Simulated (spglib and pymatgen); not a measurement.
## WCl3: a form to analyse

```cif
data_Cl54W18
_chemical_formula_sum 'W18 Cl54'
_space_group_name_H-M_alt 'R-3 :H'
_space_group_IT_number 148
_space_group_name_Hall '-R 3'
_cell_length_a 15.15539
_cell_length_b 15.15539
_cell_length_c 8.87292
_cell_angle_alpha 90.000
_cell_angle_beta 90.000
_cell_angle_gamma 120.000
loop_
_atom_site_label
_atom_site_type_symbol
_atom_site_symmetry_multiplicity
_atom_site_Wyckoff_symbol
_atom_site_fract_x
_atom_site_fract_y
_atom_site_fract_z
_atom_site_occupancy
W1 W 18 f 0.01240 0.11219 0.13859 1
Cl1 Cl 18 f 0.02694 0.25056 0.29021 1
Cl2 Cl 18 f 0.13274 0.11826 0.32059 1
Cl3 Cl 18 f 0.14658 0.24727 0.00150 1
```

Question: List the strongest reflections for Co Kα radiation (λ = 1.79026 Å).

Answer: Simulated powder pattern, Co Kα, λ = 1.79026 Å (kinematic, ideal powder, no thermal factors, no anomalous dispersion; the 30 strongest lines at most, above 1 %, up to 2θ = 90°):

```json
[
 {"2θ (°)": "13.57", "d (Å)": "7.578", "I/Imax (%)": "100", "hkl": "(1 1 -2 0)"},
 {"2θ (°)": "13.99", "d (Å)": "7.351", "I/Imax (%)": "75", "hkl": "(1 0 -1 1)"},
 {"2θ (°)": "19.54", "d (Å)": "5.276", "I/Imax (%)": "11", "hkl": "(0 2 -2 1)"},
 {"2θ (°)": "23.86", "d (Å)": "4.330", "I/Imax (%)": "7.9", "hkl": "(3 -1 -2 1)+(2 1 -3 1)"},
 {"2θ (°)": "24.59", "d (Å)": "4.203", "I/Imax (%)": "3.5", "hkl": "(0 1 -1 2)"},
 {"2θ (°)": "30.83", "d (Å)": "3.368", "I/Imax (%)": "5.5", "hkl": "(1 3 -4 1)+(4 -3 -1 1)"},
 {"2θ (°)": "31.41", "d (Å)": "3.307", "I/Imax (%)": "4.1", "hkl": "(3 -2 -1 2)+(1 2 -3 2)"},
 {"2θ (°)": "33.82", "d (Å)": "3.078", "I/Imax (%)": "3.7", "hkl": "(4 0 -4 1)"},
 {"2θ (°)": "36.42", "d (Å)": "2.864", "I/Imax (%)": "6.2", "hkl": "(4 1 -5 0)+(1 4 -5 0)"},
 {"2θ (°)": "37.09", "d (Å)": "2.814", "I/Imax (%)": "5.2", "hkl": "(3 1 -4 2)+(4 -1 -3 2)"},
 {"2θ (°)": "37.92", "d (Å)": "2.755", "I/Imax (%)": "12", "hkl": "(2 -1 -1 3)+(1 1 -2 3)"},
 {"2θ (°)": "41.51", "d (Å)": "2.526", "I/Imax (%)": "5.0", "hkl": "(3 3 -6 0)"},
 {"2θ (°)": "42.11", "d (Å)": "2.491", "I/Imax (%)": "36", "hkl": "(5 -3 -2 2)+(2 3 -5 2)"},
 {"2θ (°)": "44.01", "d (Å)": "2.389", "I/Imax (%)": "7.1", "hkl": "(2 4 -6 1)+(6 -4 -2 1)"},
 {"2θ (°)": "46.27", "d (Å)": "2.278", "I/Imax (%)": "6.4", "hkl": "(5 1 -6 1)+(6 -1 -5 1)"},
 {"2θ (°)": "48.32", "d (Å)": "2.187", "I/Imax (%)": "6.5", "hkl": "(1 0 -1 4)"},
 {"2θ (°)": "48.84", "d (Å)": "2.165", "I/Imax (%)": "11", "hkl": "(6 -2 -4 2)+(4 2 -6 2)"},
 {"2θ (°)": "50.42", "d (Å)": "2.101", "I/Imax (%)": "3.4", "hkl": "(0 2 -2 4)"},
 {"2θ (°)": "50.55", "d (Å)": "2.097", "I/Imax (%)": "7.4", "hkl": "(4 3 -7 1)+(7 -3 -4 1)"},
 {"2θ (°)": "50.94", "d (Å)": "2.082", "I/Imax (%)": "6.6", "hkl": "(6 -5 -1 2)+(1 5 -6 2)"},
 {"2θ (°)": "51.58", "d (Å)": "2.057", "I/Imax (%)": "7.7", "hkl": "(5 -4 -1 3)+(5 -1 -4 3)"},
 {"2θ (°)": "54.94", "d (Å)": "1.940", "I/Imax (%)": "12", "hkl": "(7 -4 -3 2)+(3 4 -7 2)"},
 {"2θ (°)": "55.55", "d (Å)": "1.921", "I/Imax (%)": "7.6", "hkl": "(6 -3 -3 3)+(3 3 -6 3)"},
 {"2θ (°)": "60.16", "d (Å)": "1.786", "I/Imax (%)": "7.1", "hkl": "(3 2 -5 4)+(5 -2 -3 4)"},
 {"2θ (°)": "61.98", "d (Å)": "1.738", "I/Imax (%)": "6.1", "hkl": "(1 7 -8 0)+(7 1 -8 0)"},
 {"2θ (°)": "70.72", "d (Å)": "1.547", "I/Imax (%)": "3.3", "hkl": "(4 3 -7 4)+(7 -3 -4 4)"},
 {"2θ (°)": "75.73", "d (Å)": "1.458", "I/Imax (%)": "4.0", "hkl": "(9 0 -9 0)"},
 {"2θ (°)": "76.66", "d (Å)": "1.443", "I/Imax (%)": "5.8", "hkl": "(4 2 -6 5)+(3 6 -9 3)"},
 {"2θ (°)": "77.37", "d (Å)": "1.432", "I/Imax (%)": "4.4", "hkl": "(2 8 -10 0)+(7 0 -7 4)"},
 {"2θ (°)": "87.97", "d (Å)": "1.289", "I/Imax (%)": "3.6", "hkl": "(10 -2 -8 3)+(2 8 -10 3)"}
]
```

Structure: Materials Project mp-23269, relaxed with DFT. By spglib and pymatgen, symprec 0.01 Å.
